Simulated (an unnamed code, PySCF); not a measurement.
Br₂Pb, neutral, multiplicity 1. Atoms are numbered in the order given.

```xyz
3

Pb     0.0000     0.0000     0.7746
Br     0.0000     2.0510    -0.9074
Br     0.0000    -2.0510    -0.9074
```

Coordinates come from a B3LYP-D3(BJ)/def2-SVP optimisation. The isomer is the one that the SMILES or the coordinates give; other isomers of the formula were not compared. The def2 effective core potentials stand for the cores of Pb; spin–orbit coupling is left out.

Vertical ionisation energy (IE) and electron affinity (EA) in eV. Rows of orbital energies are one-electron estimates. Where ΔSCF, EOM or ADC give a negative EA the extra electron is unbound and the value depends on the basis.

```tsv
level	IE	EA
−ε(HOMO), −ε(LUMO), CAM-B3LYP/def2-TZVPD (PySCF)	9.06	2.54
−ε(HOMO), −ε(LUMO), PBE/def2-TZVPD (PySCF)	…	…
ΔSCF, CAM-B3LYP/def2-SVPD (unnamed code), final states of multiplicity 2 and 2	9.97	1.80
ΔSCF, PBE/def2-SVPD (unnamed code), final states of multiplicity 2 and 2	9.54	1.54
```

Task: Some entries are withheld; supply them. (Estimate from the structure and the level; the computed values follow.)

Result: 
- −ε(HOMO), −ε(LUMO), PBE/def2-TZVPD (PySCF), IE: 6.75
- −ε(HOMO), −ε(LUMO), PBE/def2-TZVPD (PySCF), EA: 3.96

Task: What vertical singlet–triplet gap does ΔSCF give with CAM-B3LYP/def2-SVPD (unnamed code) and with PBE/def2-SVPD (unnamed code)? (An estimate is asked for; the answer gives what the named calculation found.)

Result: 3.07 and 2.97 eV (triplet above singlet where positive).
